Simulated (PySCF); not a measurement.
Gas-phase reaction: SnH4 + 3 O → SnO + 2 H2O

Energies from PySCF (xtb for GFN2), thermal terms from the rigid-rotor harmonic-oscillator model, ideal gas at 1 bar. † marks an energy on the PBE0/def2-TZVP geometry and frequencies; other levels use their own. MP2 and CCSD(T) freeze the core. Open shells (unrestricted): O (multiplicity 3); the rest are closed-shell singlets. GFN2 has no spin-polarisation term. Spin-orbit splitting is ignored; it lowers the true energy and changes the entropy of O. Sn: scalar-relativistic def2 core potential, no spin-orbit coupling. MP2 isn't extrapolated to the basis-set limit. CCSD(T) isn't extrapolated to the basis-set limit. Warning, large T1 diagnostic: SnO (CCSD(T)/def2-SVP†, CCSD(T)/def2-TZVPP†).

```csv
level,"ΔH°(298 K), kJ"
CCSD(T)/def2-SVP†,?
CCSD(T)/def2-TZVPP†,?
GFN2-xTB,-2362
MP2/def2-TZVPP†,-1436
PBE/def2-TZVP†,-1425
PBE0/def2-QZVP†,-1312
PBE0/def2-SVP†,?
PBE0/def2-TZVP,?
```

Task: Complete the blanks.

Result: 
- CCSD(T)/def2-SVP†, ΔH°(298 K), kJ: -1168
- CCSD(T)/def2-TZVPP†, ΔH°(298 K), kJ: -1286
- PBE0/def2-SVP†, ΔH°(298 K), kJ: -1231
- PBE0/def2-TZVP, ΔH°(298 K), kJ: -1284
